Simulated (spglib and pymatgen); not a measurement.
**FeRh: a form to analyse**

```yaml
crystal:
  lattice:
    - [2.99209, 0.00000, 0.00000]
    - [0.00000, 2.99209, 0.00000]
    - [0.00000, 0.00000, 2.99209]
  atoms:
    - { symbol: Fe, position: [0.00000, 0.00000, 0.00000] }
    - { symbol: Rh, position: [0.50000, 0.50000, 0.50000] }
```

Q: Determine the space group and list the independent atoms.

A: Cubic, point group m-3m, Pearson symbol cP2, CsCl type structure; the primitive cell holds 2 atoms. Sites, in one of the equivalent choices of origin:

Space group Pm-3m (No. 221); a = b = c = 2.992 Å, α = β = γ = 90.00°

```tsv
atom	site	symmetry	x	y	z
Fe	1a	m-3m	0.0000	0.0000	0.0000
Rh	1b	m-3m	0.5000	0.5000	0.5000
```

Coordinates from mp-1918 of the Materials Project (computed, not measured). Analysis: spglib and pymatgen, 0.01 Å.
